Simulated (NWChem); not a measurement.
```
                 SMILES    formula  geometry optimised at
-  --------------------  ---------  ---------------------
A   [Ga]([OH])([F])[O]C   CH4FGaO2          PBE0/def2-SVP
B     [OH][Hf]([F])=[S]     HfHSOF          PBE0/def2-SVP
C     [SiH3][O][Cd][Cl]  CdSiH3OCl    PBE-D3(BJ)/def2-SVP
D  [CH3][Hf]([CH3])=[S]    C2H6HfS          PBE0/def2-SVP
```

### Question
Rank by dipole moment, lowest first, as NWChem gives it at r2SCAN0/def2-SVP; def2 core potentials past Kr. Flexible species stand in one conformer each, which need not be the lowest.

### Answer
C (0.30 D), A (1.88 D), B (5.47 D), D (6.33 D)
